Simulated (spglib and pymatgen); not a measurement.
Zr$_{2}$AlC in P6₃/mmc

Space group P6₃/mmc (No. 194); a = 3.3194 Å, b = 3.3194 Å, c = 14.5820 Å, α = 90.00°, β = 90.00°, γ = 120.00°

```
atom  site  symmetry       x       y       z
----  ----  --------  ------  ------  ------
Zr      4f       3m.  0.3333  0.6667  0.0868
Al      2d      -6m2  0.6667  0.3333  0.2500
C       2a      -3m.  0.0000  0.0000  0.0000
```

### Question
Expand the sites to the full conventional cell.

### Answer
8 atoms, in fractional coordinates:

```tsv
atom	x	y	z
Zr	0.3333	0.6667	0.0868
Zr	0.3333	0.6667	0.4132
Zr	0.6667	0.3333	0.5868
Zr	0.6667	0.3333	0.9132
Al	0.3333	0.6667	0.7500
Al	0.6667	0.3333	0.2500
C	0.0000	0.0000	0.0000
C	0.0000	0.0000	0.5000
```

Structure: Materials Project mp-3886, relaxed with DFT. Analysis: spglib and pymatgen, 0.01 Å.
